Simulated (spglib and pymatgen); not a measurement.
**Li2BF5: one structure**

A powder of Li2BF5 is tetragonal.

Simulated powder pattern, Cu Kα, λ = 1.54184 Å (kinematic, ideal powder, no thermal factors, no anomalous dispersion; the 18 strongest lines at most, above 1 %, up to 2θ = 90°):

```csv
2θ (°),I/Imax (%)
18.41,15
27.88,62
28.18,100
34.13,18
37.31,65
41.05,34
44.63,82
45.73,11
49.04,19
54.41,8.4
55.98,12
57.35,11
57.60,20
58.28,13
64.40,9.2
68.45,9.2
71.88,16
82.15,12
```

Question: What lattice and cell parameters give these lines?

Answer: Centring I, a = b = 5.2541 Å, c = 12.1064 Å, α = β = γ = 90.00°. Lines: 18.41° (101), 27.88° (103), 28.18° (112), 34.13° (200), 37.31° (202), 41.05° (105), 44.63° (213), 45.73° (204), 49.04° (220), 54.41° (215), 55.98° (107), 57.35° (303), 57.60° (206), 58.28° (224), 64.40° (321), 68.45° (323), 71.88° (400), 82.15° (228). The structure behind the pattern has space group I4₁/amd, origin choice 1 (No. 141); the lines alone need not fix it.

Coordinates from mp-1188485 of the Materials Project (computed, not measured). Analysis: spglib and pymatgen, 0.01 Å.
